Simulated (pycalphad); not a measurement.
# Phase fractions of Al-7.06Fe (wt.%)

CALPHAD calculation (pycalphad, COST 507 light-alloy database (1999)), 1 atm. The data set is of 1999 and partly superseded. Phase fractions are per mole of atoms.

| T (K) | LIQUID | AL13FE4 | FCC_A1 |
|---|---|---|---|
| 1125 | 1.000 | - | - |
| 1075 | 0.972 | 0.028 | - |
| 1025 | 0.932 | 0.068 | - |
| 975 | 0.904 | 0.096 | - |
| 925 | - | 0.148 | 0.852 |
| 875 | - | 0.149 | 0.851 |
| 825 | - | 0.149 | 0.851 |
| 775 | - | 0.150 | 0.850 |
| 725 | - | 0.150 | 0.850 |
| 675 | - | 0.150 | 0.850 |
| 625 | - | 0.150 | 0.850 |
| 575 | - | 0.150 | 0.850 |
| 525 | - | 0.150 | 0.850 |

Database names, with the compositions (at.%) that they take in these runs: AL13FE4: Al 76 Fe 24. FCC_A1 is fcc.
